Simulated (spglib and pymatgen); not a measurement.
```cif
data_Cu2La2Nd2O8
_chemical_formula_sum 'La2 Nd2 Cu2 O8'
_space_group_name_H-M_alt 'I4mm'
_space_group_IT_number 107
_space_group_name_Hall 'I 4 -2'
_cell_length_a 3.99058
_cell_length_b 3.99058
_cell_length_c 12.50804
_cell_angle_alpha 90.000
_cell_angle_beta 90.000
_cell_angle_gamma 90.000
loop_
_atom_site_label
_atom_site_type_symbol
_atom_site_symmetry_multiplicity
_atom_site_Wyckoff_symbol
_atom_site_fract_x
_atom_site_fract_y
_atom_site_fract_z
_atom_site_occupancy
La1 La 2 a 0.00000 0.00000 0.34981 1
Nd1 Nd 2 a 0.00000 0.00000 0.64953 1
Cu1 Cu 2 a 0.00000 0.00000 0.00157 1
O1 O 4 b 0.00000 0.50000 0.24766 1
O2 O 4 b 0.00000 0.50000 0.00188 1
```

Task: With the formal charges La +3, Nd +3, Cu +2, O -2, give the electrostatic site potentials and the Ewald energy per formula unit.

Result: Ewald energy -196.14 eV per LaNdCuO4 (-18925 kJ/mol). Potentials: La (2a) -29.00 V, Nd (2a) -29.80 V, Cu (2a) -24.28 V, O (4b at 0.000, 0.500, 0.248) 20.39 V, O (4b at 0.000, 0.500, 0.002) 21.43 V (zero of potential: the cell average). This is the point-charge term alone, without repulsion, polarisation or covalency.

Structure: Materials Project mp-1222802, relaxed with DFT. Analysis: spglib and pymatgen, 0.01 Å.
